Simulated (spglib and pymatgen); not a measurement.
## CeSI in Pbca

Space group Pbca (No. 61); a = 7.099 Å, b = 14.530 Å, c = 7.361 Å, α = 90.00°, β = 90.00°, γ = 90.00°

```
atom  site  symmetry       x       y       z
----  ----  --------  ------  ------  ------
Ce      8c         1  0.2421  0.0829  0.4682
S       8c         1  0.0003  0.4768  0.2580
I       8c         1  0.3255  0.2009  0.0983
```

Task: List all atoms of the conventional cell.

Result: 24 atoms, in fractional coordinates:

| atom | x | y | z |
|---|---|---|---|
| Ce | 0.2421 | 0.0829 | 0.4682 |
| Ce | 0.2421 | 0.4171 | 0.9682 |
| Ce | 0.2579 | 0.5829 | 0.4682 |
| Ce | 0.2579 | 0.9171 | 0.9682 |
| Ce | 0.7421 | 0.0829 | 0.0318 |
| Ce | 0.7421 | 0.4171 | 0.5318 |
| Ce | 0.7579 | 0.5829 | 0.0318 |
| Ce | 0.7579 | 0.9171 | 0.5318 |
| S | 0.0003 | 0.0232 | 0.7580 |
| S | 0.0003 | 0.4768 | 0.2580 |
| S | 0.4997 | 0.5232 | 0.7580 |
| S | 0.4997 | 0.9768 | 0.2580 |
| S | 0.5003 | 0.0232 | 0.7420 |
| S | 0.5003 | 0.4768 | 0.2420 |
| S | 0.9997 | 0.5232 | 0.7420 |
| S | 0.9997 | 0.9768 | 0.2420 |
| I | 0.1745 | 0.7009 | 0.0983 |
| I | 0.1745 | 0.7991 | 0.5983 |
| I | 0.3255 | 0.2009 | 0.0983 |
| I | 0.3255 | 0.2991 | 0.5983 |
| I | 0.6745 | 0.7009 | 0.4017 |
| I | 0.6745 | 0.7991 | 0.9017 |
| I | 0.8255 | 0.2009 | 0.4017 |
| I | 0.8255 | 0.2991 | 0.9017 |

Coordinates from mp-680698 of the Materials Project (computed, not measured). (spglib and pymatgen; tolerance 0.01 Å.)
